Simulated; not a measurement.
CH4Ge, SMILES `[CH3][GeH]` (lower singlet) (charge 0, multiplicity 1). This singlet lies 1.08 eV below the relaxed triplet at the level frozen-core CCSD(T)/cc-pVTZ // B3LYP-D3(BJ)/def2-TZVP.

Calculation: the program with LC-ωPBE/cc-pVTZ // B3LYP-D3(BJ)/def2-TZVP.

Input for the program:
```yaml
crystal:
  periodic: [false, false, false]
  atoms:
    - { symbol: C, position_ang: [-0.566196, -0.016299, -0.022476] }
    - { symbol: Ge, position_ang: [1.215227, -0.896999, -0.304667] }
    - { symbol: H, position_ang: [-0.662469, 0.283031, 1.025976] }
    - { symbol: H, position_ang: [-1.399608, -0.663443, -0.291573] }
    - { symbol: H, position_ang: [-0.615266, 0.903881, -0.613214] }
    - { symbol: H, position_ang: [2.028313, 0.38983, 0.205956] }
basis:
  gaussian: { orbitals: cc-pVTZ }
hamiltonian:
  xc: lc_wpbe
```

Output:

```
Functional definition: LC-wPBE
761 factors; their error is unknown
240 factors; integrals over basis functions are off by at most 2.7e-5 eV
mean field evaluation 1: about -57609.3859 eV, gradient 3.7e1 eV
mean field evaluation 2: about -57610.5338 eV, gradient 2.9e1 eV
mean field evaluation 4: about -57612.3926 eV, gradient 8.5e-1 eV
mean field evaluation 8: about -57612.3866 eV, gradient 2.1e-1 eV
mean field -57612.38665117 eV, -2117.2161583523 hartree, gradient 5.4e-5 eV, S^2 0.000000; 0 other end points of the search recorded, 0 dependent functions left out
reference -57612.38665118 eV, -2117.2161583525 hartree; 21, 21 occupied and 108, 108 virtual orbitals, 761 factors
Total energy: -57612.38665118 eV, -2117.2161583525 hartree
```
